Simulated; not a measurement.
A thermal frame of MgO (rock salt), cell Mg32O32, with the crystal as the starting point [in the run: it stayed crystalline; mean temperature 2996 K (target 2850 K); density 3.18 g/cm³, volume +13 % from the start crystal's; mean pressure 3.0 GPa against a target of 0], from MD with r2SCAN at 2850 K. These are r2SCAN (plane waves, PAW) values and carry that method's errors.

| Property | Result |
|---|---|
| plane-wave cutoff | 500 eV |
| k-points | Γ only |
| Fermi-Dirac width | 0.246 eV |
| spin | not polarised; no spin-orbit coupling |

A check of the k-sampling: on the last frame of the same run a denser mesh moved the r2SCAN forces by 0.008 eV/Å rms, the static pressure by 0.02 GPa and the free energy by -7 meV/atom.

```xyz
64
Lattice="8.7627 0.0000 0.0000 0.0000 8.7627 0.0000 0.0000 0.0000 8.7627" Properties=species:S:1:pos:R:3:forces:R:3 pbc="T T T"
O     2.3606   -0.2896    0.0870  -3.208   1.945  -0.795
O     2.4409    1.7239    2.2189  -4.005   0.338   0.579
O    -0.2171   -0.2641    2.4157   2.290   3.995  -0.984
O     0.0063    2.1300    0.2355   0.573  -0.439  -3.453
Mg   -0.0813    0.0684    0.0478  -1.438  -2.777   1.100
Mg    0.2402    2.0180    1.9745  -0.692   0.095   5.277
Mg    2.0696   -0.2385    2.5289   1.509  -0.505  -0.520
Mg    2.3771    2.1449    0.2874  -0.476   0.365  -0.321
O     2.4211   -0.3981    4.7661  -4.733   1.112  -0.151
O     2.0984    2.0279    6.3612  -0.055  -0.633   2.116
O    -0.1155    0.0350    6.7743  -0.005  -0.209  -0.737
O     0.1626    2.1248    4.2039  -0.187  -0.335  -0.740
Mg    0.1219    0.1533    4.6167  -0.185  -1.355  -0.872
Mg    0.0277    2.0818    6.9272  -0.436   1.815  -1.909
Mg    1.8937   -0.0278    6.8551   1.517  -0.522  -1.034
Mg    2.3046    2.4637    4.4222  -0.339  -0.348   0.167
O     2.2882    4.4621    0.2569  -0.064  -2.276  -5.258
O     2.2231    6.5388    2.1847  -0.913   2.236   0.587
O     0.2055    4.5724    2.1858  -1.511  -1.705   0.150
O    -0.0446    6.6200    0.2078  -0.498  -0.631  -1.095
Mg   -0.1722    4.4107    0.2192   0.115   0.240  -1.224
Mg    0.1123    6.7175    2.4372  -0.762  -2.863  -1.133
Mg    2.0270    4.7365    1.9270   2.880  -1.014   4.560
Mg    2.0942    6.5509    0.1141  -0.188  -0.430   0.400
O     2.0724    4.4130    4.8739  -0.420  -0.576  -6.273
O     1.8799    6.3041    6.9235   1.236   2.290  -1.121
O    -0.1794    4.0504    6.7002   1.289   1.544   0.959
O     0.1898    6.5666    4.5205  -2.287   0.029   0.027
Mg   -0.0516    4.1741    4.0898  -0.514   0.213   1.857
Mg   -0.3550    6.5367    6.7527   2.073  -0.858   0.113
Mg    1.8751    4.4343    6.5695  -0.781  -1.683   4.173
Mg    2.0499    6.3311    4.7856   0.199   1.756  -0.814
O     6.3487   -0.0490    0.0161   2.454   0.651  -0.323
O     6.4783    2.1800    1.9853   0.362   0.350   1.485
O     4.6244   -0.1220    2.1219  -1.076   0.780   1.416
O     4.1928    2.0391   -0.0300   1.169   1.032  -1.553
Mg    4.2036   -0.1052    0.1927   3.110   0.659   0.024
Mg    4.2236    1.8742    2.5427   2.522   0.925  -1.534
Mg    6.6018    0.2452    2.2920  -0.642  -2.269  -2.264
Mg    6.5231    1.9693   -0.2767  -1.957   0.647   1.360
O     6.7116   -0.3611    4.2352  -0.702   2.098   2.726
O     6.5560    2.3411    6.4877  -0.205  -3.024  -0.100
O     4.4966   -0.0805    6.9201  -0.737  -0.911  -3.037
O     4.5067    1.9514    4.4639  -1.473  -1.643   0.851
Mg    4.1824   -0.3148    4.7296   2.371   2.052  -1.556
Mg    4.2054    1.8803    6.5585   0.581   1.010   0.004
Mg    6.4642   -0.3280    6.3452   0.293   0.295   2.272
Mg    6.4229    1.7402    4.3636   0.815   2.731   1.090
O     6.3250    4.2937   -0.3416   0.182  -1.835   2.297
O     6.5616    6.3360    2.2324   0.003  -1.398  -2.287
O     4.0678    4.2072    2.7028   0.441  -0.639  -2.210
O     4.4025    6.4652    0.2531  -0.714  -0.625  -3.496
Mg    4.2016    4.2603   -0.6555   0.710  -0.409   3.372
Mg    4.6471    6.6547    2.0679  -2.010   0.361   2.396
Mg    6.1012    4.1815    2.2103  -0.212  -0.509   0.877
Mg    6.3789    6.1042    0.0586   0.615   3.301   0.390
O     6.5414    4.3653    4.4027   0.624   0.454  -1.311
O     6.4613    6.2649    6.7677  -0.194   2.837  -1.185
O     4.1204    4.3673    6.2570   0.711   0.366   2.530
O     4.2449    6.6961    4.1696   1.192  -1.977   1.609
Mg    4.1407    4.7860    4.4579   0.828  -1.232  -0.466
Mg    4.1810    6.7455    6.8260   0.629  -1.683   0.695
Mg    6.5408    4.3506    6.3882   0.225  -1.425  -0.091
Mg    6.5963    6.3686    4.0469   0.099   0.215   2.386
```

| Quantity | Value |
|---|---|
| free energy on this k-sampling (the code's own zero, frozen cores included) | -79920.0 eV |
| static pressure (no kinetic part) | -1.92 GPa |
| rms force component | 1.710 eV/Å |
| largest force | 6.31 eV/Å on atom 25 |
| Kohn-Sham gap at the supercell's Γ point | 3.16 eV |

Static stress tensor (GPa, compression positive):
```
-3.81  -1.06  -1.05
-1.06  -2.72  -0.13
-1.05  -0.13   0.77
```
